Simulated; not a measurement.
Dissociation curve of H₅NSi, SMILES [SiH3]N, singlet. The N2–H7 bond (N2 also carries H, Si; H7 carries nothing else) is varied alone, starting from the PBE0/def2-TZVP optimised geometry.

Computed with FIC MRCISD+Q on CASSCF(2,2)/cc-pVTZ, frozen core.

Task: Relative to R = 1.01 Å, what are the energies at R = 1.11, 1.18, 1.65, 3.05 Å?

Result: 0.200 eV at 1.11 Å, 0.492 eV at 1.18 Å, 3.065 eV at 1.65 Å, 5.037 eV at 3.05 Å.
